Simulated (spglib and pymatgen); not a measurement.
# MnGeO3 in R-3

```cif
data_Ge6Mn6O18
_chemical_formula_sum 'Mn6 Ge6 O18'
_space_group_name_H-M_alt 'R-3 :H'
_space_group_IT_number 148
_space_group_name_Hall '-R 3'
_cell_length_a 5.01847
_cell_length_b 5.01847
_cell_length_c 14.33917
_cell_angle_alpha 90.000
_cell_angle_beta 90.000
_cell_angle_gamma 120.000
loop_
_atom_site_label
_atom_site_type_symbol
_atom_site_symmetry_multiplicity
_atom_site_Wyckoff_symbol
_atom_site_fract_x
_atom_site_fract_y
_atom_site_fract_z
_atom_site_occupancy
Mn1 Mn 6 c 0.00000 0.00000 0.36294 1
Ge1 Ge 6 c 0.00000 0.00000 0.15696 1
O1 O 18 f 0.34646 0.04759 0.09232 1
```

Task: Can this crystal be polar, piezoelectric or chiral, and how many independent tensor components has it?

Result: 
- Point group: -3
- Centre of inversion: yes
- Chiral (Sohncke) group: no
- Spontaneous polarisation: forbidden
- Dielectric tensor: 2 independent; non-zero ε11, ε22, ε33
- Piezoelectric tensor: all zero
- Elastic tensor: 7 independent; non-zero C11, C12, C13, C14, C15, C22, C23, C24, C25, C33, C44, C46, C55, C56, C66

(Cartesian frame: a along x, b in the xy plane; Voigt indices.)

Coordinates from mp-20798 of the Materials Project (computed, not measured). Analysis: spglib and pymatgen, 0.01 Å.
